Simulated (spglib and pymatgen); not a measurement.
A powder of GaSb3Pb4O13 is trigonal.

Simulated powder pattern, Mo Kα, λ = 0.71073 Å (kinematic, ideal powder, no thermal factors, no anomalous dispersion; the 18 strongest lines at most, above 1 %, up to 2θ = 45°):

```tsv
2θ (°)	I/Imax (%)
6.63	8.6
13.28	100
13.44	32
15.40	52
21.74	33
21.94	32
25.56	18
25.65	35
25.82	17
26.75	14
31.08	11
33.80	15
34.00	7.4
34.73	13
34.99	13
38.25	10
40.60	8.3
40.72	8.2
```

Problem. What lattice and cell parameters give these lines?

Solution. Centring R, a = 7.538 Å, b = 7.538 Å, c = 18.217 Å, α = 90.00°, β = 90.00°, γ = 120.00°. Lines: 6.63° (1 0 -1 1), 13.28° (2 0 -2 2), 13.44° (0006), 15.40° (0 2 -2 4), 21.74° (2 2 -4 0), 21.94° (2 0 -2 8), 25.56° (0 4 -4 2), 25.65° (2 2 -4 6), 25.82° (0 2 -2 10), 26.75° (4 0 -4 4), 31.08° (0 4 -4 8), 33.80° (4 2 -6 2), 34.00° (4 0 -4 10), 34.73° (2 4 -6 4), 34.99° (2 2 -4 12), 38.25° (4 2 -6 8), 40.60° (6 0 -6 6)+(0 6 -6 6), 40.72° (2 4 -6 10). The structure behind the pattern has space group R3m, hexagonal axes (No. 160); the lines alone need not fix it.

Coordinates from mp-1224914 of the Materials Project (computed, not measured). Worked out with spglib and pymatgen to 0.01 Å.
